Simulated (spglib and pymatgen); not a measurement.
# Mg₃ReH₇: a form to analyse

Space group P6₃/mmc (No. 194); a = 4.824 Å, b = 4.824 Å, c = 10.547 Å, α = 90.00°, β = 90.00°, γ = 120.00°

```tsv
atom	site	symmetry	x	y	z
Mg	4f	3m.	0.3333	0.6667	0.0680
Mg	2b	-6m2	0.0000	0.0000	0.2500
Re	2a	-3m.	0.0000	0.0000	0.0000
H	12k	.m.	0.3376	0.1688	0.0978
H	2c	-6m2	0.3333	0.6667	0.2500
```

### Question
List the strongest reflections for Cu Kα radiation (λ = 1.54184 Å).

### Answer
Simulated powder pattern, Cu Kα, λ = 1.54184 Å (kinematic, ideal powder, no thermal factors, no anomalous dispersion; the 30 strongest lines at most, above 1 %, up to 2θ = 90°):

| 2θ (°) | I/Imax (%) | hkl |
|---|---|---|
| 16.81 | 63 | (0002) |
| 21.27 | 100 | (1 0 -1 0) |
| 27.23 | 66 | (1 0 -1 2) |
| 33.31 | 2.8 | (1 0 -1 3) |
| 34.00 | 12 | (0004) |
| 37.28 | 48 | (1 1 -2 0) |
| 40.45 | 52 | (1 0 -1 4) |
| 41.15 | 40 | (1 1 -2 2) |
| 43.31 | 15 | (2 0 -2 0) |
| 46.77 | 16 | (2 0 -2 2) |
| 51.34 | 25 | (1 1 -2 4) |
| 56.18 | 21 | (2 0 -2 4) |
| 56.82 | 14 | (1 0 -1 6) |
| 58.44 | 14 | (2 1 -3 0) |
| 61.28 | 15 | (2 1 -3 2) |
| 65.73 | 4.2 | (1 1 -2 6) |
| 67.22 | 8.7 | (3 0 -3 0) |
| 69.37 | 22 | (2 1 -3 4) |
| 69.85 | 8.7 | (3 0 -3 2) |
| 69.95 | 8.0 | (2 0 -2 6) |
| 75.64 | 10 | (1 0 -1 8) |
| 77.52 | 7.5 | (3 0 -3 4) |
| 79.46 | 5.6 | (2 2 -4 0) |
| 81.94 | 5.9 | (2 2 -4 2) |
| 82.03 | 10 | (2 1 -3 6) |
| 83.41 | 5.2 | (3 1 -4 0) |
| 83.58 | 4.1 | (1 1 -2 8) |
| 85.87 | 6.4 | (3 1 -4 2) |
| 87.50 | 7.2 | (2 0 -2 8) |
| 89.32 | 5.3 | (2 2 -4 4) |

The structure is the DFT-relaxed one (GGA, GGA+U or r2SCAN) of Materials Project entry mp-643061. Analysis: spglib and pymatgen, 0.01 Å.
